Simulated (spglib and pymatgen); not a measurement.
GaPPt5: tetragonal, a = 3.9176 Å, b = 3.9176 Å, c = 6.8846 Å, α = 90.00°, β = 90.00°, γ = 90.00°.

Q: Give the spacings of the planes (1 -1 3) and (211) and the angle between them.

A: d(1 -1 3) = 1.767 Å, d(211) = 1.698 Å, angle between normals 67.3°; both lie in the zone [-4 5 3].

Q: Give the spacings of the planes (1 -2 2) and (3 0 -2) and the angle between them.

A: d(1 -2 2) = 1.561 Å, d(3 0 -2) = 1.221 Å, angle between normals 77.8°; both lie in the zone [243].

Q: Give the spacings of the planes (1 2 -2) and (0 2 -1) and the angle between them.

A: d(1 2 -2) = 1.561 Å, d(0 2 -1) = 1.884 Å, angle between normals 27.0°; both lie in the zone [212].

The structure is the DFT-relaxed one (GGA, GGA+U or r2SCAN) of Materials Project entry mp-1025270. (spglib and pymatgen; tolerance 0.01 Å.)
